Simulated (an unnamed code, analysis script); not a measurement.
# NaFeAs: spin spirals and exchange, part 2 of 2

Wanted: E(q) and the moments of NaFeAs along a path through the zone.

unnamed code; PBEsol, PAW set soft_1 (files made for PBE).

So far. Step 5 (Mesh refined): The run ends antiferromagnetic, with a net moment of 0 μB a cell. Step 6 (q = (0, 0, 0)): The largest moment is 2.21 μB, against 2.21 μB in the collinear run.

### Step 7. q = (0, 0, 0.5)

Level of this step: unnamed-code DFT, spin spiral by the generalised Bloch theorem, no spin-orbit coupling; PBEsol, PAW set soft_1; PAW set soft_1 (unnamed code).

Only q changes. The cell stays that of the crystal, since the generalised Bloch theorem carries the rotation from cell to cell.

input.yaml reads:

```yaml
crystal:
  lattice:
    - [3.87676772, 0.0, 0.0]
    - [0.0, 3.87676772, 0.0]
    - [0.0, 0.0, 7.32216623]
  atoms:
    - { symbol: Na, position: [0.0, 0.5, 0.3571843] }
    - { symbol: Na, position: [0.5, 0.0, 0.6428157] }
    - { symbol: Fe, position: [0.0, 0.0, 0.0], spin: 2.21, spin_axis: [1.0, 0.0, 0.0] }
    - { symbol: Fe, position: [0.5, 0.5, 0.0], spin: 2.21, spin_axis: [-1.0, 0.0, 0.0] }
    - { symbol: As, position: [0.5, 0.0, 0.21371917] }
    - { symbol: As, position: [0.0, 0.5, 0.78628083] }
kpoints:
  mp_grid: { grid: [12, 12, 8] }
hamiltonian:
  xc: pbesol
  pseudopotentials: { kind: paw, paw: { folder: soft_1 }, xc_functional: pbe }
scf:
  occupations: { method: fermi_dirac, width: 0.05 }
  max_iter: 120
  convergence: { dr2_threshold: 1.0e-08 }
  lower_state_search: "off"
basis:
  ecutwfc: 420.0
magnetization:
  noncollinear: true
  spin_spiral: { q: [0.0, 0.0, 0.5] }
checkpoint:
  read: start
```

Started as:

```
$ dft run input.yaml --threads 2 --pin off --max-ram 4096MiB --backend cpu --events-out ev --progress --plain --runs-dir out
```

Numbers of over 12 decimals in the logs are rounded to 6 here.

Log:

```text
[...]
Crystal: 6 atoms, lattice volume = 110.047 Å³
Basis set: ecut = 420 eV, 2153 PW (Γ)
Bands: 96, of which v1, the nominal top of the filled ones, is band 80 counted from 1 (79 counted from 0)
Symmetry: 4 space group operations
k-points: 245 of 1152
[...]
SCF iter  13: F=-21476.873219 eV  HF=-21476.873219 eV  |F-HF|=7.73e-9  |Δ(HF+E_count)|=   3.14e-9  Δρ=2.51e-6  dr2=8.27e-9  dr2_m=4.97e-10  ethr=1.25e-11  |M|=2.38e-5 ∫|m|=4.91e0 μB  |m|>n=0.0e0 m-floor=0.0e0 τ_xc=1.3e-3 mc-row=0.0e0  ⟨swp⟩=2.0  Hψ=65688  notcnv=0
SCF 1 converged in 13 iterations: F = -21476.873219 eV  dr2 = 8.27e-9
[...]
SCF converged after 13 iterations
Magnetization: |M| = 0.0000 μB,  M = (+0.0000, +0.0000, +0.0000) μB
Absolute magnetization: 4.9155 μB (∫|m|, with the PAW one-centre terms)
  site 0: m = (-0.0000, +0.0000, +0.0000) μB, |m| = 0.0000 μB  (R = 1.21 Å)
  site 1: m = (-0.0000, -0.0000, +0.0000) μB, |m| = 0.0000 μB  (R = 1.21 Å)
  site 2: m = (+2.2108, +0.0000, +0.0000) μB, |m| = 2.2108 μB  (R = 1.03 Å)
  site 3: m = (-2.2108, +0.0000, +0.0000) μB, |m| = 2.2108 μB  (R = 1.03 Å)
  site 4: m = (-0.0000, +0.0000, +0.0000) μB, |m| = 0.0000 μB  (R = 1.03 Å)
  site 5: m = (-0.0000, -0.0000, +0.0000) μB, |m| = 0.0000 μB  (R = 1.03 Å)
Free energy (F): -21476.873219 eV
[...]
Internal energy: -21476.833504 eV  (E = F + TS)
E sigma→0 (E₀):  -21476.853362 eV
Entropy (-TS):   -0.039715 eV (-6.619 meV/atom)
Fermi energy:    9.268650 eV
[...]
```

Run time: 8.5 min. Hardware: 2 threads of Arm Neoverse V2, shared host; peak memory 3.5 GiB.

The energy of the cell lies 2.38 meV above that at q = 0, and the largest moment is 2.21 μB against 2.21 μB.

### Step 8. q = (0, 0.167, 0)

Changes to input.yaml since step 7:

```diff
@@ -26,3 +26,3 @@
   noncollinear: true
-  spin_spiral: { q: [0.0, 0.0, 0.5] }
+  spin_spiral: { q: [0.0, 0.16666667, 0.0] }
 checkpoint:
```

Log:

```text
[...]
Crystal: 6 atoms, lattice volume = 110.047 Å³
Basis set: ecut = 420 eV, 2153 PW (Γ)
Bands: 96, of which v1, the nominal top of the filled ones, is band 80 counted from 1 (79 counted from 0)
Symmetry: 2 space group operations
k-points: 350 of 1152
[...]
site 3: m = (-2.2335, +0.0000, +0.0000) μB, |m| = 2.2335 μB  (R = 1.03 Å)
  site 4: m = (-0.0033, +0.0000, +0.0000) μB, |m| = 0.0033 μB  (R = 1.03 Å)
  site 5: m = (+0.0033, +0.0000, +0.0000) μB, |m| = 0.0033 μB  (R = 1.03 Å)
Free energy (F): -21476.898962 eV
[...]
Internal energy: -21476.861331 eV  (E = F + TS)
E sigma→0 (E₀):  -21476.880146 eV
Entropy (-TS):   -0.037631 eV (-6.272 meV/atom)
Fermi energy:    9.256819 eV
[...]
[key lines of the parts left out:]
SCF converged after 13 iterations
Magnetization: |M| = 0.0000 μB,  M = (+0.0000, +0.0000, +0.0000) μB
```

The job ended after 11 min (2 threads; peak memory 3.6 GiB).

The energy of the cell lies 23.4 meV below that at q = 0, and the largest moment is 2.23 μB against 2.21 μB.

### Step 9. q = (0.167, 0.167, 0)

Changes to input.yaml since step 8:

```diff
@@ -26,3 +26,3 @@
   noncollinear: true
-  spin_spiral: { q: [0.0, 0.16666667, 0.0] }
+  spin_spiral: { q: [0.16666667, 0.16666667, 0.0] }
 checkpoint:
```

Log:

```text
[...]
Crystal: 6 atoms, lattice volume = 110.047 Å³
Basis set: ecut = 420 eV, 2153 PW (Γ)
Bands: 96, of which v1, the nominal top of the filled ones, is band 80 counted from 1 (79 counted from 0)
Symmetry: 2 space group operations
k-points: 320 of 1152
[...]
site 3: m = (-2.2448, +0.0000, +0.0000) μB, |m| = 2.2448 μB  (R = 1.03 Å)
  site 4: m = (-0.0000, +0.0000, +0.0000) μB, |m| = 0.0000 μB  (R = 1.03 Å)
  site 5: m = (-0.0000, +0.0000, +0.0000) μB, |m| = 0.0000 μB  (R = 1.03 Å)
Free energy (F): -21476.917242 eV
[...]
Internal energy: -21476.878052 eV  (E = F + TS)
E sigma→0 (E₀):  -21476.897647 eV
Entropy (-TS):   -0.039190 eV (-6.532 meV/atom)
Fermi energy:    9.233573 eV
[...]
[key lines of the parts left out:]
SCF converged after 15 iterations
Magnetization: |M| = 0.0000 μB,  M = (+0.0000, +0.0000, +0.0000) μB
```

The job ended after 11 min (2 threads; peak memory 3.6 GiB).

The energy of the cell lies 41.6 meV below that at q = 0, and the largest moment is 2.24 μB against 2.21 μB.

### Step 10. q = (0.167, 0.5, 0)

Changes to input.yaml since step 9:

```diff
@@ -26,3 +26,3 @@
   noncollinear: true
-  spin_spiral: { q: [0.16666667, 0.16666667, 0.0] }
+  spin_spiral: { q: [0.16666667, 0.5, 0.0] }
 checkpoint:
```

Started as:

```
$ dft run input.yaml --threads 4 --pin off --max-ram 8192MiB --backend cpu --events-out ev --progress --plain --runs-dir out
```

Log:

```text
Warning: checkpoint.read: spin treatment differs: saved collinear, current noncollinear; the saved charge density seeds this run and the saved magnetisation is carried along the axis that this deck's starting moments share; the saved density holds an absolute magnetisation of 4.9e0 μB; saved orbitals and DFT+U occupations are not carried; the saved PAW projector densities are carried along that axis
[...]
PAW one-centre angular grid: Na, 110 points (default); XC on 64 Gauss nodes
PAW one-centre angular grid: Fe, 590 points (default); XC on 64 Gauss nodes
PAW one-centre angular grid: As, 590 points (default); XC on 64 Gauss nodes
Initial density: read from a saved state, or passed on in memory by an earlier SCF of this step, an earlier step, the calling program or the single point that the run made first
Starting moments: Σ|m| = 4.42 μB on 2 of 6 sites; this step starts from the density that it was given
Initial wavefunctions: pseudopotential atomic-orbital guess
Functional: x = pbesol(κ = 0.804, μ = 0.123457), c = pbesol(β = 0.046)
```

Run time: 86 s. Hardware: 4 threads; peak memory 6.9 GiB.

The run was cut off at the time left to it in the session, and no result is taken from it.

### Step 11. q = (0.333, 0.5, 0)

Changes to input.yaml since step 10:

```diff
@@ -26,3 +26,3 @@
   noncollinear: true
-  spin_spiral: { q: [0.16666667, 0.5, 0.0] }
+  spin_spiral: { q: [0.33333333, 0.5, 0.0] }
 checkpoint:
```

Log:

```text
[...]
Crystal: 6 atoms, lattice volume = 110.047 Å³
Basis set: ecut = 420 eV, 2153 PW (Γ)
Bands: 96, of which v1, the nominal top of the filled ones, is band 80 counted from 1 (79 counted from 0)
Symmetry: 1 space group operations
k-points: 580 of 1152
[...]
site 3: m = (-2.2928, -0.0000, +0.0000) μB, |m| = 2.2928 μB  (R = 1.03 Å)
  site 4: m = (-0.0013, +0.0000, +0.0000) μB, |m| = 0.0013 μB  (R = 1.03 Å)
  site 5: m = (+0.0013, +0.0000, +0.0000) μB, |m| = 0.0013 μB  (R = 1.03 Å)
Free energy (F): -21476.962641 eV
[...]
Internal energy: -21476.935683 eV  (E = F + TS)
E sigma→0 (E₀):  -21476.949162 eV
Entropy (-TS):   -0.026958 eV (-4.493 meV/atom)
Fermi energy:    9.196756 eV
[...]
[key lines of the parts left out:]
SCF converged after 15 iterations
Magnetization: |M| = 0.0000 μB,  M = (-0.0000, +0.0000, +0.0000) μB
```

Run time: 12 min. Hardware: 4 threads; peak memory 7.2 GiB; 46 min of CPU time.

The energy of the cell lies 87.0 meV below that at q = 0, and the largest moment is 2.29 μB against 2.21 μB.

The other 3 runs of this kind were made alike; their results stand in the table below.

### Step 12. Side runs that gave no result

| changed | outcome |
| --- | --- |
| none (memory cap of the command) | refused or stopped by the program |

### Step 13. Analysis

```
q (reciprocal lattice)  path length (1/Å)  E(q) − E(0) (meV a magnetic atom)  |m| Fe no. 3 (μB)  |m| Fe no. 4 (μB)
             (0, 0, 0)              0.000                               0.00               2.21               2.21
         (0, 0.167, 0)              0.270                             -11.68               2.23               2.23
         (0, 0.333, 0)              0.540                             -34.97               2.27               2.27
           (0, 0.5, 0)              0.810                             -33.02               2.27               2.27
       (0.333, 0.5, 0)              1.351                             -43.52               2.29               2.29
     (0.333, 0.333, 0)              2.003                             -49.53               2.28               2.28
     (0.167, 0.167, 0)              2.385                             -20.82               2.24               2.24
             (0, 0, 0)              2.767                               0.00               2.21               2.21
           (0, 0, 0.5)              3.196                               1.19               2.21               2.21
```

### Step 14. What came out

* lowest point with a result: q = (0.333, 0.333, 0), -49.5 meV a magnetic atom from q = 0
* highest point with a result: 1.19 meV a magnetic atom

What this shows: The state at q = (0.333, 0.333, 0) lies 49.5 meV a magnetic atom below the antiferromagnetic start, so that start is not the lowest state. The moments change by at most 4 % from their size at q = 0, so they are nearly rigid. No spin model is given, since this treatment keeps to cells with one magnetic atom. States with other phases between the sublattices can lie lower than any point of this path. Points of the path without a result: 2. They can lie above or below those tabled. The 9 spiral runs took 1.5 h of wall time, added up. Energies are free energies at a smearing of 0.05 eV, and with partly filled levels differences shift, at times strongly, as the smearing goes to zero. In doubt: the program's search for lower states was switched off, so a lower magnetic state than those reached may exist.

[Logs and program files are shortened in this print: banners, set-up blocks, solver, clock and traceback lines can be left out without a mark of their own.]

[Logs are printed without paths, hosts, clocks, repeated set-up lines and the standing remarks that a program may print on its own settings, such as how far it seeks lower states.]

[Hosts, paths, dates, database ids (printed as entryN), source tags and the programs' standing remarks are cut or masked in the printed files.]
